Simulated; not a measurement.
Zero-point energy: PBE against PBE0 for 7 period-4 main-group species (kcal/mol; each level at its own relaxed geometries; where no basis is named, def2-TZVP; DFT functionals carry a dispersion term only where D3 is named).

```json
[
 {"species": "GeBr2, singlet", "quantity": "harmonic zero-point energy", "PBE": "0.92"},
 {"species": "GaCl(OH)2, singlet", "quantity": "harmonic zero-point energy", "PBE": "17.32"},
 {"species": "[Cl2GeH]+, singlet", "quantity": "harmonic zero-point energy", "PBE": "6.20"},
 {"species": "[GeH5O4]+ (SMILES [OH][Ge]([OH])([OH])[OH2+]), singlet", "quantity": "harmonic zero-point energy", "PBE": "40.51"},
 {"species": "[Cl3Ge]+, singlet", "quantity": "harmonic zero-point energy", "PBE": "2.66"},
 {"species": "Ga(Me)3(NH3), singlet", "quantity": "harmonic zero-point energy", "PBE": "88.27"},
 {"species": "BBr3, singlet", "quantity": "harmonic zero-point energy", "PBE": "3.64"}
]
```

Problem. In which direction, and by how much, should these PBE values differ from PBE0?

Solution. Over these rows PBE lies above PBE0 in 0 and below it in 7. Mean signed difference -0.80 kcal/mol (median -0.32), mean absolute 0.80 kcal/mol. Range: -2.63 (Ga(Me)3(NH3), singlet) to -0.05 (GeBr2, singlet); the mean absolute value is 3.4 % of the mean PBE0 value.

| species | quantity | PBE | PBE0 | PBE − PBE0 |
|---|---|---|---|---|
| GeBr2, singlet | harmonic zero-point energy | 0.92 | 0.97 | -0.05 |
| GaCl(OH)2, singlet | harmonic zero-point energy | 17.32 | 18.02 | -0.70 |
| [Cl2GeH]+, singlet | harmonic zero-point energy | 6.20 | 6.52 | -0.32 |
| [GeH5O4]+ (SMILES [OH][Ge]([OH])([OH])[OH2+]), singlet | harmonic zero-point energy | 40.51 | 42.10 | -1.59 |
| [Cl3Ge]+, singlet | harmonic zero-point energy | 2.66 | 2.82 | -0.16 |
| Ga(Me)3(NH3), singlet | harmonic zero-point energy | 88.27 | 90.90 | -2.63 |
| BBr3, singlet | harmonic zero-point energy | 3.64 | 3.79 | -0.15 |

PBE0 is itself an approximate functional, so these are differences between two approximations. How the rows were picked: each rests on the lowest structure that PBE0 found for a species, here main-group singlets alone, and only if it has the bonds drawn (isomer and cluster sets apart). 28 such values of this class stand on points that pass the checks (modes over 15 cm⁻¹, clear bonding, no singlet with degenerate open orbitals and, where defined, T1 under 0.022 for singlets or 0.03 for open shells and <S²> within 0.1 of the pure value); species with a large T1 in CCSD(T) are not taken. For 28 of them PBE reaches like points (same bonds, angles within 12°, torsions within 30°, angle sums at three-coordinate atoms within 8°) that pass too. These 7, one a species, are a random draw from those not tabulated elsewhere. Differences are taken before rounding.
